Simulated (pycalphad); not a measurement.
Source of the numbers: pycalphad with the COST 507 light-alloy database (1999); pressure 1 atm. The database dates from 1999; later assessments differ in places, in temperatures and in the compounds included. Amounts are mole fractions of atoms. Diffusion is slow at the low end, where real alloys seldom reach equilibrium.

Problem. Give the equilibrium state of Al-6.876Cu (wt.%) at 900 K.

Solution. FCC_A1, fraction 0.508, with 1.3 Cu wt.%; LIQUID, fraction 0.492, with 12.3 Cu wt.%.

Problem. Give the equilibrium state of Al-6.876Cu (wt.%) at 425 K.

Solution. FCC_A1, fraction 0.909, with 0.04 Cu wt.%; ALCU_THETA, fraction 0.091, with 54.1 Cu wt.%.

Database names, with the compositions (at.%) that they take in these runs: ALCU_THETA: Al 67 Cu 32. FCC_A1 is fcc.
